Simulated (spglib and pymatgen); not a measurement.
Space group I4₁/amd, origin choice 1 (No. 141); a = 5.6137 Å, b = 5.6137 Å, c = 11.4673 Å, α = 90.00°, β = 90.00°, γ = 90.00°

```json
[
 {"atom": "Li", "site": "4a", "symmetry": "-4m2", "x": "0.0000", "y": "0.0000", "z": "0.0000"},
 {"atom": "Er", "site": "4b", "symmetry": "-4m2", "x": "0.0000", "y": "0.0000", "z": "0.5000"},
 {"atom": "Se", "site": "8e", "symmetry": "2mm.", "x": "0.0000", "y": "0.0000", "z": "0.2544"}
]
```

Question: Compute the powder pattern for Cu Kα radiation (λ = 1.54184 Å).

Answer: Simulated powder pattern, Cu Kα, λ = 1.54184 Å (kinematic, ideal powder, no thermal factors, no anomalous dispersion; the 30 strongest lines at most, above 1 %, up to 2θ = 90°):

```tsv
2θ (°)	I/Imax (%)	hkl
17.59	100	(101)
28.25	26	(103)
31.20	51	(004)
31.88	97	(200)
36.64	34	(211)
42.58	14	(105)
43.11	17	(213)
45.21	73	(204)
45.71	36	(220)
49.35	7.4	(301)
54.17	14	(215)
54.61	4.4	(303)
56.38	38	(224)
59.96	8.2	(321)
64.24	4.1	(305)
64.64	5.3	(323)
65.07	6.0	(008)
66.64	11	(400)
68.38	3.5	(217)
69.53	5.3	(411)
73.52	5.5	(325)
73.89	3.6	(413)
74.30	16	(208)
75.41	16	(404)
75.78	16	(420)
82.37	4.1	(415)
83.12	12	(228)
84.20	24	(424)
85.45	4.5	(219)
87.25	4.5	(431)+(501)
```

Structure: Materials Project mp-35205, relaxed with DFT. By spglib and pymatgen, symprec 0.01 Å.
